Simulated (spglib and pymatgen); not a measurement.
Space group Pnma (No. 62); a = 8.0322 Å, b = 8.0723 Å, c = 5.5535 Å, α = 90.00°, β = 90.00°, γ = 90.00°

```
atom  site  symmetry       x       y       z
----  ----  --------  ------  ------  ------
Ca      4c       .m.  0.0349  0.2500  0.1010
Cd      8d         1  0.1728  0.0551  0.5952
Pd      4c       .m.  0.1200  0.7500  0.3807
```

In the conventional cell, repeated periodically, the Ca atom at (0.0349, 0.2500, 0.1010) of the first cell is replaced by Sc; no atom relaxes.

Problem. Which space group has the crystal after this change?

Solution. Monoclinic, point group m (order 2, from 8), Pearson symbol mP16. Geometry alone; nothing is said of energy. Sites in one of the equivalent settings:

Space group Pm (No. 6); a = 5.554 Å, b = 8.072 Å, c = 8.032 Å, α = 90.00°, β = 90.00°, γ = 90.00°

| atom | site | symmetry | x | y | z |
|---|---|---|---|---|---|
| Ca | 1b | m | 0.3990 | 0.5000 | 0.5349 |
| Ca | 1a | m | 0.6010 | 0.0000 | 0.4651 |
| Ca | 1a | m | 0.8990 | 0.0000 | 0.9651 |
| Sc | 1b | m | 0.1010 | 0.5000 | 0.0349 |
| Cd | 2c | 1 | 0.9048 | 0.3051 | 0.6728 |
| Cd | 2c | 1 | 0.0952 | 0.1949 | 0.3272 |
| Cd | 2c | 1 | 0.4048 | 0.1949 | 0.8272 |
| Cd | 2c | 1 | 0.5952 | 0.3051 | 0.1728 |
| Pd | 1b | m | 0.6192 | 0.5000 | 0.8800 |
| Pd | 1a | m | 0.3807 | 0.0000 | 0.1200 |
| Pd | 1a | m | 0.1193 | 0.0000 | 0.6200 |
| Pd | 1b | m | 0.8807 | 0.5000 | 0.3800 |

Structure: Materials Project mp-1105752, relaxed with DFT. (spglib and pymatgen; tolerance 0.01 Å.)
